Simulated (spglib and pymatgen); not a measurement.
# MnSO4 in Cmcm

Space group Cmcm (No. 63); a = 5.279 Å, b = 8.055 Å, c = 6.765 Å, α = β = γ = 90.00°

| atom | site | symmetry | x | y | z |
|---|---|---|---|---|---|
| Mn | 4a | 2/m.. | 0.0000 | 0.0000 | 0.0000 |
| S | 4c | m2m | 0.0000 | 0.6471 | 0.2500 |
| O | 8g | ..m | 0.2701 | 0.0386 | 0.2500 |
| O | 8f | m.. | 0.0000 | 0.7466 | 0.0702 |

Q: Generate every atomic position in the conventional cell.

A: 24 atoms, in fractional coordinates:

```json
[
 {"atom": "Mn", "x": "0.0000", "y": "0.0000", "z": "0.0000"},
 {"atom": "Mn", "x": "0.0000", "y": "0.0000", "z": "0.5000"},
 {"atom": "Mn", "x": "0.5000", "y": "0.5000", "z": "0.0000"},
 {"atom": "Mn", "x": "0.5000", "y": "0.5000", "z": "0.5000"},
 {"atom": "S", "x": "0.0000", "y": "0.3529", "z": "0.7500"},
 {"atom": "S", "x": "0.0000", "y": "0.6471", "z": "0.2500"},
 {"atom": "S", "x": "0.5000", "y": "0.1471", "z": "0.2500"},
 {"atom": "S", "x": "0.5000", "y": "0.8529", "z": "0.7500"},
 {"atom": "O", "x": "0.2299", "y": "0.4614", "z": "0.7500"},
 {"atom": "O", "x": "0.2299", "y": "0.5386", "z": "0.2500"},
 {"atom": "O", "x": "0.2701", "y": "0.0386", "z": "0.2500"},
 {"atom": "O", "x": "0.2701", "y": "0.9614", "z": "0.7500"},
 {"atom": "O", "x": "0.7299", "y": "0.0386", "z": "0.2500"},
 {"atom": "O", "x": "0.7299", "y": "0.9614", "z": "0.7500"},
 {"atom": "O", "x": "0.7701", "y": "0.4614", "z": "0.7500"},
 {"atom": "O", "x": "0.7701", "y": "0.5386", "z": "0.2500"},
 {"atom": "O", "x": "0.0000", "y": "0.2534", "z": "0.5702"},
 {"atom": "O", "x": "0.0000", "y": "0.2534", "z": "0.9298"},
 {"atom": "O", "x": "0.0000", "y": "0.7466", "z": "0.0702"},
 {"atom": "O", "x": "0.0000", "y": "0.7466", "z": "0.4298"},
 {"atom": "O", "x": "0.5000", "y": "0.2466", "z": "0.0702"},
 {"atom": "O", "x": "0.5000", "y": "0.2466", "z": "0.4298"},
 {"atom": "O", "x": "0.5000", "y": "0.7534", "z": "0.5702"},
 {"atom": "O", "x": "0.5000", "y": "0.7534", "z": "0.9298"}
]
```

Coordinates from mp-22554 of the Materials Project (computed, not measured). Analysis: spglib and pymatgen, 0.01 Å.
